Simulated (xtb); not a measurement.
C₂H₁₀Ge₂Si₂, singlet, geometry from GFN2-xTB; xtb with GFN0-xTB.

xtb was given this input:
```
$ xtb mol.xyz --gfn 0 --acc 30 --json

# file mol.xyz
16

C      4.91004669     1.82373781     0.44081575
C      3.82874442     1.35558418     0.68150187
Si     2.16518053     0.62401515     1.02144133
Si     1.38616395    -0.47907934    -0.87188858
Ge    -0.85568935    -1.14636327    -0.56825124
Ge    -2.40640449     0.45535251     0.27231692
H      5.85666207     2.23607648     0.23622839
H      2.33346635    -0.26185617     2.18434313
H      1.29374619     1.73961999     1.42587646
H      2.16752694    -1.67676516    -1.20626280
H      1.43112048     0.36908138    -2.07131784
H     -1.49864988    -1.74981515    -1.80250364
H     -0.96291931    -2.32869351     0.37835427
H     -3.82813056    -0.00356069     0.42366453
H     -2.51177323     1.70261222    -0.56168117
H     -2.04561555     0.98061138     1.63555322
```

The log (banner, timings and long lists left out):

```
   ID    Z sym.   atoms
    1    6 C      1, 2
    2   14 Si     3, 4
    3   32 Ge     5, 6
    4    1 H      7-16

           -------------------------------------------------
          |                Calculation Setup                |
           -------------------------------------------------

           -------------------------------------------------
          |                 G F N 0 - x T B                 |
           -------------------------------------------------

          ...................................................
          :                      SETUP                      :
          :.................................................:
          :  # basis functions                  68          :
          :  # atomic orbitals                  64          :
          :  # shells                           36          :
          :  # electrons                        34          :
          :  electronic temp.          300.0000000     K    :
          :  accuracy                   30.0000000          :
          :  -> integral cutoff          0.2000000E+02      :
          :  -> integral neglect         0.3000000E-06      :
          ...................................................

         :::::::::::::::::::::::::::::::::::::::::::::::::::::
         ::                     SUMMARY                     ::
         :::::::::::::::::::::::::::::::::::::::::::::::::::::
         :: total energy             -17.573062116780 Eh    ::
         :: gradient norm              0.025194261335 Eh/a0 ::
         :: HOMO-LUMO gap              2.982868178307 eV    ::
         ::.................................................::
         :: H0 energy                -17.653852220827 Eh    ::
         :: repulsion energy           0.258753869659 Eh    ::
         :: electrostat energy        -0.172861462568 Eh    ::
         :: -> Gsolv                   0.000000000000 Eh    ::
         ::    -> Gsasa                0.000000000000 Eh    ::
         ::    -> Gshift               0.000000000000 Eh    ::
         :: dispersion energy         -0.005102303044 Eh    ::
         :: short-range corr.          0.000000000000 Eh    ::
         :: add. restraining           0.000000000000 Eh    ::
         :: total charge              -0.000000000000 e     ::
         :::::::::::::::::::::::::::::::::::::::::::::::::::::

           -------------------------------------------------
          |                Property Printout                |
[...]
    10   1 H        0.917    -0.111     5.969     3.821
    11   1 H        0.917    -0.118     6.237     3.906
    12   1 H        0.934    -0.165     8.518     4.563
    13   1 H        0.933    -0.171     8.867     4.656
    14   1 H        0.938    -0.153     7.837     4.377
    15   1 H        0.937    -0.161     8.285     4.500
    16   1 H        0.937    -0.161     8.292     4.502

 Mol. C6AA /au·bohr⁶  :       7807.399928
 Mol. C8AA /au·bohr⁸  :     375521.979958
 Mol. α(0) /au        :        151.822050

Wiberg/Mayer (AO) data.
largest (>0.10) Wiberg bond orders for each atom

 ---------------------------------------------------------------------------
     #   Z sym  total        # sym  WBO       # sym  WBO       # sym  WBO
 ---------------------------------------------------------------------------
     1   6 C    3.963 --     2 C    2.858     7 H    0.961     3 Si   0.124
     2   6 C    3.807 --     1 C    2.858     3 Si   0.888
     3  14 Si   3.834 --     4 Si   0.938     2 C    0.888     8 H    0.853
                             9 H    0.847     1 C    0.124
     4  14 Si   3.733 --     3 Si   0.938     5 Ge   0.891    10 H    0.809
                            11 H    0.805
     5  32 Ge   4.042 --     6 Ge   1.019     4 Si   0.891    13 H    0.864
                            12 H    0.863
     6  32 Ge   3.898 --     5 Ge   1.019    15 H    0.886    16 H    0.886
                            14 H    0.885
     7   1 H    0.985 --     1 C    0.961
     8   1 H    0.920 --     3 Si   0.853
     9   1 H    0.920 --     3 Si   0.847
    10   1 H    0.918 --     4 Si   0.809
    11   1 H    0.918 --     4 Si   0.805
    12   1 H    0.973 --     5 Ge   0.863
    13   1 H    0.972 --     5 Ge   0.864
    14   1 H    0.958 --     6 Ge   0.885
    15   1 H    0.968 --     6 Ge   0.886
    16   1 H    0.968 --     6 Ge   0.886
 ---------------------------------------------------------------------------

Topologies differ in total number of bonds
Writing topology from bond orders to xtbtopo.mol

 dipole moment from electron density (au)
     X       Y       Z
   0.8895   0.0160  -0.2178  total (Debye):    2.328

           -------------------------------------------------
          | TOTAL ENERGY              -17.573062116780 Eh   |
          | GRADIENT NORM               0.025194261335 Eh/α |
          | HOMO-LUMO GAP               2.982868178307 eV   |
           -------------------------------------------------

normal termination of xtb
```
